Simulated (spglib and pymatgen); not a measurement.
# Ba2CaV2CoF14 structure problem

An unreduced description of a crystal follows.

```yaml
crystal:
  lattice:
    - [13.91581, 0.00000, 0.00000]
    - [-0.31418, -5.42917, 15.26203]
    - [6.95790, -2.71458, 0.00000]
  atoms:
    - { symbol: Ba, position: [0.22770, 0.54372, 0.88034] }
    - { symbol: Ba, position: [0.82290, 0.04372, 0.68994] }
    - { symbol: Ba, position: [0.70130, 0.30252, 0.17234] }
    - { symbol: Ba, position: [0.10610, 0.80252, 0.36274] }
    - { symbol: Ca, position: [0.27300, 0.17312, 0.40934] }
    - { symbol: Ca, position: [0.65600, 0.67312, 0.64334] }
    - { symbol: Co, position: [0.46450, 0.42312, 0.02634] }
    - { symbol: Co, position: [0.96450, 0.92312, 0.02634] }
    - { symbol: F, position: [0.23350, 0.64642, 0.16234] }
    - { symbol: F, position: [0.33730, 0.90922, 0.44294] }
    - { symbol: F, position: [0.35580, 0.00702, 0.74494] }
    - { symbol: F, position: [0.82780, 0.12452, 0.04774] }
    - { symbol: F, position: [0.10120, 0.72172, 0.00494] }
    - { symbol: F, position: [0.54910, 0.08202, 0.87914] }
    - { symbol: F, position: [0.09560, 0.97022, 0.51954] }
    - { symbol: F, position: [0.70290, 0.43702, 0.38734] }
    - { symbol: F, position: [0.18300, 0.47022, 0.34474] }
    - { symbol: F, position: [0.59170, 0.93702, 0.60974] }
    - { symbol: F, position: [0.31610, 0.14642, 0.99714] }
    - { symbol: F, position: [0.18680, 0.33922, 0.08054] }
    - { symbol: F, position: [0.37990, 0.76422, 0.17354] }
    - { symbol: F, position: [0.75200, 0.62452, 0.19934] }
    - { symbol: F, position: [0.06340, 0.04532, 0.94334] }
    - { symbol: F, position: [0.61290, 0.69982, 0.05554] }
    - { symbol: F, position: [0.86560, 0.80092, 0.10934] }
    - { symbol: F, position: [0.83340, 0.87602, 0.53314] }
    - { symbol: F, position: [0.17700, 0.22172, 0.85334] }
    - { symbol: F, position: [0.22610, 0.40922, 0.66534] }
    - { symbol: F, position: [0.70930, 0.26422, 0.51474] }
    - { symbol: F, position: [0.21970, 0.58202, 0.53794] }
    - { symbol: F, position: [0.74600, 0.37602, 0.70794] }
    - { symbol: F, position: [0.57320, 0.83922, 0.30774] }
    - { symbol: F, position: [0.20420, 0.30092, 0.43214] }
    - { symbol: F, position: [0.74220, 0.50702, 0.97214] }
    - { symbol: F, position: [0.69550, 0.19982, 0.89034] }
    - { symbol: F, position: [0.72480, 0.54532, 0.62054] }
    - { symbol: V, position: [0.96330, 0.54602, 0.79254] }
    - { symbol: V, position: [0.47530, 0.04602, 0.76854] }
    - { symbol: V, position: [0.45370, 0.80022, 0.28414] }
    - { symbol: V, position: [0.96570, 0.30022, 0.26014] }
```

Q: Find the space group, the conventional cell and the occupied Wyckoff positions.

A: Monoclinic, point group 2/m, Pearson symbol mS80; the primitive cell holds 40 atoms. Sites, in one of the equivalent choices of origin:

Space group C2/c (No. 15); a = 13.9158 Å, b = 5.4292 Å, c = 15.2653 Å, α = γ = 90.00°, β = 91.18°

| atom | site | symmetry | x | y | z |
|---|---|---|---|---|---|
| Ba | 8f | 1 | 0.1902 | 0.0476 | 0.6206 |
| Ca | 4e | 2 | 0.0000 | 0.4415 | 0.2500 |
| V | 8f | 1 | 0.3819 | 0.4940 | 0.1229 |
| Co | 4b | -1 | 0.0000 | 0.5000 | 0.0000 |
| F | 8f | 1 | 0.1630 | 0.2087 | 0.2767 |
| F | 8f | 1 | 0.4189 | 0.3056 | 0.0139 |
| F | 8f | 1 | 0.3740 | 0.2121 | 0.2014 |
| F | 8f | 1 | 0.1223 | 0.2937 | 0.4529 |
| F | 8f | 1 | 0.0110 | 0.0853 | 0.1589 |
| F | 8f | 1 | 0.2506 | 0.4432 | 0.0839 |
| F | 8f | 1 | 0.0574 | 0.5807 | 0.1222 |

Coordinates from mp-1203415 of the Materials Project (computed, not measured). Analysis: spglib and pymatgen, 0.01 Å.
